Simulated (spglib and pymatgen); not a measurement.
## SmGaNi in Pnma

Space group Pnma (No. 62); a = 7.016 Å, b = 4.388 Å, c = 7.182 Å, α = β = γ = 90.00°

```
atom  site  symmetry       x       y       z
----  ----  --------  ------  ------  ------
Sm      4c       .m.  0.0266  0.2500  0.1931
Ga      4c       .m.  0.1743  0.2500  0.5841
Ni      4c       .m.  0.1978  0.7500  0.4098
```

**Question.** Do the factor-group analysis of the Γ-point phonons.

**Answer.** Point group mmm, 12 atoms in the primitive cell, 36 modes. Γ = 6Ag + 3B1g + 6B2g + 3B3g + 3Au + 6B1u + 3B2u + 6B3u. Acoustic: B1u + B2u + B3u. IR active: 5B1u + 2B2u + 5B3u. Raman active: 6Ag + 3B1g + 6B2g + 3B3g. Silent: 3Au. (Labels as in phonopy's character tables, standard setting.)

**Question.** State what symmetry allows for the dielectric, piezoelectric and elastic tensors.

**Answer.** Point group: mmm
Centre of inversion: yes
Chiral (Sohncke) group: no
Spontaneous polarisation: forbidden
Dielectric tensor: 3 independent; non-zero ε11, ε22, ε33
Piezoelectric tensor: all zero
Elastic tensor: 9 independent; non-zero C11, C12, C13, C22, C23, C33, C44, C55, C66

(Cartesian frame: a along x, b in the xy plane; Voigt indices.)

Structure: Materials Project mp-1103079, relaxed with DFT. (spglib and pymatgen; tolerance 0.01 Å.)
